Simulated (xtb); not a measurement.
Ge(H)2(Me)(OH) (CH6GeO), SMILES [CH3][GeH2][OH]. All values are semi-empirical tight-binding results from xtb (GFN2-xTB unless named), good for trends rather than for accurate numbers. The structure is a stationary point at GFN2-xTB. One conformer was computed; it need not be the lowest.

For metal compounds this method's bond lengths and energies can be far off.

```yaml
orbital_gap: 8.64 eV
zero_point_energy: 39.3 kcal/mol
G − E(el) at 298.15 K (modified RRHO): 21.3 kcal/mol
```
